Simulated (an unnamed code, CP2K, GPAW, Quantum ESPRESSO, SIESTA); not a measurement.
**One structure in several programs: NbRu3C (P1, 5 atoms in the cell)**

Self-consistent single point, at a second geometry (lattice scaled by 0.98). First geometry:

```
CELL_PARAMETERS angstrom
      4.06514     0.00000     0.00000
      0.00000     4.06514     0.00000
      0.00000     0.00000     4.06514
ATOMIC_POSITIONS crystal
  Nb 0.99642 0.01104 0.99408
  Ru 0.00612 0.49723 0.51371
  Ru 0.48925 0.00282 0.51143
  Ru 0.50973 0.49582 0.99222
  C  0.49847 0.49310 0.48855
```

Shared settings, as the unnamed code writes them: kpoints.mp_grid.grid = 4 4 4; scf.occupations.method = gaussian; scf.occupations.width = 0.05 eV. Potentials and cutoffs stand in the table.

```tsv
code	model	ΔF from the first geometry (meV/atom)	pressure (GPa)	largest force (eV/Å)	cutoff
unnamed code	PBEsol, PAW files made with PBE	-12.7	6.59	0.795	420 eV
CP2K	PBEsol, GPW, DZVP-MOLOPT-PBE-GTH basis, GTH-PBE potentials (POTENTIAL_UZH)	9.0	11.85	0.875	grid 500 Ry
Quantum ESPRESSO	PBEsol, GBRV 1.5 ultrasoft (PBESOL) pseudopotentials	-14.5	6.30	0.794	40 Ry
GPAW	PBEsol, GPAW PAW datasets PBEsol (made by gpaw-setup)	-14.6	–	0.786	950 eV
SIESTA	GGA PBEsol, numerical atomic orbitals DZP, PseudoDojo PBEsol standard norm-conserving potentials (rewritten from UPF to PSML)	-10.1	8.02	0.935	grid 400 Ry
```

Size of the force on each atom (eV/Å): Sizes of forces hide their directions.

```tsv
code	Nb1	Ru2	Ru3	Ru4	C5
unnamed code	0.365	0.795	0.739	0.309	0.760
CP2K	0.432	0.875	0.820	0.338	0.838
Quantum ESPRESSO	0.361	0.794	0.738	0.305	0.761
GPAW	0.349	0.786	0.732	0.313	0.754
SIESTA	0.477	0.935	0.903	0.546	0.839
```

A dash marks a value that a program does not give, or that is left out as unsure.

On the unnamed code's run: spin polarisation is off.

The spread over the programs that give each value: ΔF from the first geometry within 23.6 meV/atom; pressure within 5.55 GPa; largest force within 0.149 eV/Å.

CP2K and SIESTA use small atom-centred bases, whose incompleteness enters pressures, forces and empty levels differently from a plane-wave cutoff. The unnamed code's pressure is given at a fixed set of plane waves, as the other plane-wave codes print theirs; with its correction for the finite basis it is 6.86 GPa (the shift of 0.27 GPa shows how far the cutoff is from converged). The pressure of GPAW is left out: its cutoff lies under the one at which its stress was checked. In the pressure, CP2K (by 5.40) and SIESTA (by 1.57) lie more than 1 GPa from the median of the plane-wave programs. In the force vectors, CP2K (by 0.088) and SIESTA (by 0.253) lie more than 0.08 eV/Å from the median of the plane-wave programs.

The shared mesh is coarse (it stands for a supercell whose shortest vector is 16 Å), so the values are not converged in it.

The starting cell comes from a database of computed structures (which also holds hypothetical and non-ambient phases and stackings), without a prior relaxation at this level. Its atoms were displaced at random from the sites of space group no. 221. For this run, on top of that: lattice scaled by 0.98.

Keys are those of the unnamed code.
